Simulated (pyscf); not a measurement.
Optimised with ωB97X-D3(BJ)/def2-SVP in PySCF. Correlated levels are frozen-core, on RHF or UHF. ΔMP2 is the change of the MP2 total energy from the triple- to the quadruple-zeta basis.

SMILES: [AlH2][SeH]
```xyz
5

Al     0.7488    -0.0756     0.0872
Se    -0.6847     0.7834    -1.4930
H      1.5985     0.9698     0.9129
H      0.8272    -1.6423     0.2832
H     -1.1599    -0.5436    -1.8996
```

Problem. What is the homolytic dissociation enthalpy (298 K, CCSD(T)/def2-TZVPP + ΔMP2(QZVPP)) of the Al–Se bond of H₂Al–SeH (SMILES [AlH2][SeH]), to AlH₂• + SeH•?

Solution. Al–Se to AlH₂• + SeH•: 89.6 kcal/mol. The radicals are drawn with the spin at the cut bond; how far it spreads was not checked. The CCSD(T) − MP2 part came from the unnamed code, without density fitting, on the same reference. The frozen core leaves the outer d or s,p core shells of the metals and heavy elements correlated in the MP2 and CC values, and def2-TZVPP describes them poorly, which can shift differences by a few kcal/mol. Left out: the spin-orbit lowering of SeH, which is large for Br, Se, Te and I. Elements up to Kr have no core potential and no relativistic terms here.
